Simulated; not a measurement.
## NaScTe2 (R-3m): how ε∞ follows the gap

The empty bands of NaScTe2 (R-3m) are shifted up rigidly by Δ, and ε∞ along x is computed for each shift. x, y and z are the Cartesian axes of the input cell.

Cell: a, b, c = 7.897, 7.897, 7.897 Å (primitive vectors), 4 atoms.

Method: LDA, independent particles, k-mesh 6×6×6 with interpolation inside its cells, Gaussian parameter 0.1 eV.

Launch of the response step: `dft run input.yaml --threads 4 --pin off --max-ram 8192MiB --backend cpu --events-out ev --progress --plain --runs-dir out`. The series took 4.1 min in all, on 4 threads of Intel(R) Xeon(R) Processor @ 2.70GHz, with other jobs on the host.

```tsv
Δ (eV)	ε∞ along x
0.00	12.105
0.40	10.659
0.80	9.602
1.20	8.785
1.60	8.129
2.00	?
```

With one effective transition at E₀ and fixed dipole strength, ε∞ − 1 = A/(E₀ + Δ), so 1/(ε∞ − 1) is linear in Δ.

Working, on the rows shown:

| x = Δ (eV) | y = 1/(ε∞ − 1) |
| --- | --- |
| 0 | 0.0900495 |
| 0.4 | 0.10353 |
| 0.8 | 0.116252 |
| 1.2 | 0.128452 |
| 1.6 | 0.140272 |

Means: x̄ = 0.8, ȳ = 0.11571. Σ(x − x̄)(y − ȳ) = 0.05015, Σ(x − x̄)² = 1.6. Slope = 0.05015 / 1.6 = 0.03134; intercept = ȳ − slope · x̄ = 0.090638. Turned back into ε∞ along x, the line misses the rows shown by at most 0.072.

Question: Fill in the last column of the withheld row.

Answer: At x = 2 the line gives y = 0.15332, that is 7.522. The run gave 7.588, so the extrapolation is off by 0.066, 1.5 % of the range in the table.

Refitted with all rows, the slope is 0.0308 and the intercept 0.090929. These give E₀ = intercept/slope = 3.0 eV, far above the least direct gap of 1.13 eV: most of the screening comes from transitions well over the edge. Over the first step ε∞ falls by 30 % per eV. Excitons are left out and so are local fields; LDA gaps are as a rule too small. Spin-orbit coupling is left out.

[Logs are printed without paths, hosts, clocks, repeated set-up lines and the standing remarks that a program may print on its own settings, such as how far it seeks lower states.]
